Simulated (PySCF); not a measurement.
# Computed properties of Al(AsH2)(H)(OMe) (CH6AlAsO), SMILES C[O][AlH][AsH2]

Al(AsH2)(H)(OMe) (CH6AlAsO), SMILES C[O][AlH][AsH2]. Geometry optimised at ωB97X-D3(BJ)/def2-SVP. The structure was generated by enumeration; whether it is a known compound was not checked. The values are those of a single conformer. All values are computed for the isolated molecule unless a solvent is named; none is compared with measurement here.

**Structure.** All 24 harmonic modes at ωB97X-D3(BJ)/def2-SVP (PySCF) are real, so it is a minimum. With heavy atoms numbered as in [AlH:1]([AsH2:2])[O:6][CH3:7], the shortest bond between them is O6–C7 at 1.398 Å and the longest Al1–As2 at 2.400 Å.

**Vibrations.** The strongest infrared lines (harmonic, unscaled, degenerate partners summed) lie at 1258 cm⁻¹ (377 km/mol, O 54 %, C 31 %, H 11 %), 1953 cm⁻¹ (234 km/mol, H 96 %), 756 cm⁻¹ (162 km/mol, Al 46 %, H 23 %, C 17 %, O 14 %). The softest mode is at 82 cm⁻¹ and the zero-point energy is 41.0 kcal/mol.

**Electronic structure.** ωB97X/def2-TZVP (PySCF) places the frontier levels at -9.34 and 0.94 eV, a gap of 10.28 eV, and gives a dipole moment of 1.20 D and a mean polarisability of 74.6 bohr³. PBE/def2-TZVP (PySCF) at the same geometry gives -6.08 and -1.68 eV, so its gap is 5.88 eV narrower. An orbital gap is neither the optical nor the fundamental gap.

**Excitations.** TDA-CAM-B3LYP/def2-SVPD (PySCF) has S1 at 5.17 eV (240 nm, f = 0.009, weak); the most intense of the 10 singlets computed lies at 7.24 eV (f = 0.20). T1 (TDA) is at 4.59 eV, 0.58 eV under S1. TDA-PBE/def2-SVPD (PySCF) puts S1 at 4.61 eV. No vertical singlet excitation falls in the visible range (under 3.1 eV).

**NMR.** GIAO shifts at B3LYP/pcSseg-1 (PySCF) (non-relativistic, atoms alike by connectivity averaged): ¹³C at 59.3 ppm against TMS; ¹H from 1.4 to 5.5 ppm against TMS.
